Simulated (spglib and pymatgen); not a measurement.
Al2Zn(SeS)2 in C2

Space group C2 (No. 5); a = 7.688 Å, b = 10.681 Å, c = 5.492 Å, α = 90.00°, β = 134.08°, γ = 90.00°

```
atom  site  symmetry       x       y       z
----  ----  --------  ------  ------  ------
Al      2a         2  0.0000  0.5049  0.0000
Al      2b         2  0.5000  0.2446  0.5000
Zn      2a         2  0.0000  0.0042  0.0000
Se      4c         1  0.2319  0.3684  0.4882
S       4c         1  0.2637  0.1298  0.0122
```

### Question
Describe the stacking of atomic layers parallel to (001) and the surface mesh of an ideal cut.

### Answer
Surface mesh 6.580 Å × 6.580 Å, angle 108.5°, area 41.06 Å². The stacking repeats (up to a lateral shift) every 3.945 Å. Layers (atoms within 0.1 Å grouped), per mesh:

| layer | height (Å) | atoms | gap to next (Å) |
|---|---|---|---|
| 1 | 0.05 | S2 Al Zn | 1.97 |
| 2 | 2.02 | Se2 Al | 1.97 |

The structure is the DFT-relaxed one (GGA, GGA+U or r2SCAN) of Materials Project entry mp-1228479. Worked out with spglib and pymatgen to 0.01 Å.
